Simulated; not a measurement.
Dissociation curve of SMILES CN, singlet. The N2–H7 bond (N2 also carries C, H; H7 carries nothing else) is pulled apart rigidly from the PBE0/def2-TZVP optimised geometry.

Computed with FIC MRCISD+Q on CASSCF(2,2)/cc-pVTZ, frozen core run with an electronic-structure code.

Q: Relative to R = 1.01 Å, what are the energies at R = 0.80, 1.06, 1.82, 2.46 Å?

A: 1.614 eV at 0.80 Å, 0.048 eV at 1.06 Å, 3.414 eV at 1.82 Å, 4.404 eV at 2.46 Å.
